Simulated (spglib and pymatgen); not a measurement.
Sr(CeSe2)2: tetragonal, a = 9.0710 Å, b = 9.0710 Å, c = 9.0648 Å, α = 90.00°, β = 90.00°, γ = 90.00°.

Give the spacings of the planes (3 0 -2) and (1 3 -1) and the angle between them.

d(3 0 -2) = 2.515 Å, d(1 3 -1) = 2.735 Å, angle between normals 65.3°; both lie in the zone [619].

Compute d for (112) and (-1 0 1) and their interplanar angle.

d(112) = 3.702 Å, d(-1 0 1) = 6.412 Å, angle between normals 73.2°; both lie in the zone [1 -3 1].

Compute d for (320) and (-1 1 0) and their interplanar angle.

d(320) = 2.516 Å, d(-1 1 0) = 6.414 Å, angle between normals 101.3°; both lie in the zone [001].

Structure: Materials Project mp-36819, relaxed with DFT. Analysis: spglib and pymatgen, 0.01 Å.
